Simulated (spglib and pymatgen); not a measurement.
Space group Pmn2₁ (No. 31); a = 3.768 Å, b = 12.647 Å, c = 13.636 Å, α = β = γ = 90.00°

```
atom  site  symmetry       x       y       z
----  ----  --------  ------  ------  ------
Ta      2a       m..  0.0000  0.0587  0.0055
Ta      2a       m..  0.0000  0.2753  0.4900
Te      2a       m..  0.0000  0.0659  0.3961
Te      2a       m..  0.0000  0.1956  0.8532
Te      2a       m..  0.0000  0.3482  0.0896
Te      2a       m..  0.0000  0.4154  0.6387
Te      2a       m..  0.0000  0.5659  0.4012
Te      2a       m..  0.5000  0.3248  0.3478
Te      2a       m..  0.0000  0.8489  0.1028
Te      2a       m..  0.5000  0.1084  0.1473
Ru      2a       m..  0.0000  0.5446  0.0031
Ru      2a       m..  0.0000  0.7630  0.4887
```

Task: Expand the sites to the full conventional cell.

Result: 24 atoms, in fractional coordinates:

```
atom       x       y       z
----  ------  ------  ------
Ta    0.0000  0.0587  0.0055
Ta    0.5000  0.9413  0.5055
Ta    0.0000  0.2753  0.4900
Ta    0.5000  0.7247  0.9900
Te    0.0000  0.0659  0.3961
Te    0.5000  0.9341  0.8961
Te    0.0000  0.1956  0.8532
Te    0.5000  0.8044  0.3532
Te    0.0000  0.3482  0.0896
Te    0.5000  0.6518  0.5896
Te    0.0000  0.4154  0.6387
Te    0.5000  0.5846  0.1387
Te    0.0000  0.5659  0.4012
Te    0.5000  0.4341  0.9012
Te    0.0000  0.6752  0.8478
Te    0.5000  0.3248  0.3478
Te    0.0000  0.8489  0.1028
Te    0.5000  0.1511  0.6028
Te    0.0000  0.8916  0.6473
Te    0.5000  0.1084  0.1473
Ru    0.0000  0.5446  0.0031
Ru    0.5000  0.4554  0.5031
Ru    0.0000  0.7630  0.4887
Ru    0.5000  0.2370  0.9887
```

The structure is the DFT-relaxed one (GGA, GGA+U or r2SCAN) of Materials Project entry mp-1191708. Analysis: spglib and pymatgen, 0.01 Å.
